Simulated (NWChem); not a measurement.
Isomers of CH₄ClFOSi, each optimised at PBE0/def2-SVP with NWChem, gas phase unless a solvent is named. Flexible species stand in one conformer each, which need not be the lowest.  Relative energies count from the lowest isomer at each level and are electronic, without zero-point energy, on those geometries.

A: F[Si@H](CO)Cl
B: O[Si@@H](Cl)CF
C: C[Si](O)(F)Cl
D: [SiH](Cl)(OC)F

Question: Rank them by relative energy, LDA (Slater exchange, VWN5)/def2-SVP (kcal/mol), lowest first.

Answer: C (0.0), D (26.2), A (52.7), B (61.4)
